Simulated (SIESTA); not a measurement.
**Cost against accuracy: kgrid.MonkhorstPack for Mg2Zn (P1, 6 atoms in the cell)**

```
CELL_PARAMETERS angstrom
      5.80078    -1.53188     0.00000
      5.80078     1.53188     0.00000
     -1.91579     0.00000     6.73354
ATOMIC_POSITIONS crystal
  Mg 0.70103 0.69900 0.15616
  Mg 0.30619 0.29447 0.84530
  Mg 0.95679 0.98936 0.22111
  Mg 0.02690 0.02852 0.77899
  Zn 0.36748 0.34633 0.47439
  Zn 0.64160 0.64233 0.52404
```

Method: LDA PW92, numerical atomic orbitals DZP, PseudoDojo LDA standard norm-conserving potentials (rewritten from UPF to PSML) (SIESTA).

Base settings: XC.functional = LDA; XC.authors = PW92; potentials = PseudoDojo LDA standard; PAO.BasisSize = DZP; PAO.EnergyShift = 0.01 Ry; MeshCutoff = 400 Ry; kgrid.MonkhorstPack = 11 11 5; OccupationFunction = MP; OccupationMPOrder = 1; ElectronicTemperature = 50 meV.

Misses are taken against the tightest run, 27 27 12, which need not be fully converged itself. The energy is the free energy per atom.

Core times come from one kind of shared machine and are given to one figure; runs under 30 s give none.

The starting cell comes from a database of computed structures (which also holds hypothetical and non-ambient phases and stackings), without a prior relaxation at this level. Its atoms were displaced at random from the sites of space group no. 12. Values carry the incompleteness of an atom-centred basis. In the base run, with a pressure of about -5 GPa the cell is away from its equilibrium volume at this level.

```csv
kgrid.MonkhorstPack,energy less reference (meV/atom),pressure less reference (GPa),largest difference in the force on any atom (eV/Å),core time / reference (rough)
1 1 1,-2076.78,-12.32,0.685,0.2
2 2 1,48.32,1.42,0.367,0.3
3 3 2,111.18,0.48,0.081,0.2
4 4 2,14.84,0.11,0.055,0.2
5 5 3,-10.87,-0.18,0.110,0.2
6 6 3,16.89,0.18,0.025,0.2
8 8 4,-1.12,0.00,0.066,0.2
9 9 4,3.03,0.00,0.037,0.3
11 11 5,-3.43,-0.03,0.019,0.3
12 12 6,-0.01,0.01,0.015,0.3
15 15 7,-0.24,-0.02,0.014,0.5
18 18 8,-0.74,-0.01,0.004,0.5
22 22 10,0.06,0.00,0.009,0.8
27 27 12,0.00,0.00,0.000,1
```

Coarsest setting among those run that, with all tighter ones, holds the energy within 20 meV/atom of the reference: 4 4 2, off by 15 meV/atom; it needs about 0.2 of the reference's time.

Coarsest setting among those run that, with all tighter ones, holds the energy within 10 meV/atom of the reference: 8 8 4, off by 1.1 meV/atom; it needs about 0.2 of the reference's time.

The step from 1 1 1 to 22 22 10: it takes the miss in the energy from 2100 to 0.06 meV/atom, for roughly 4 times the time.
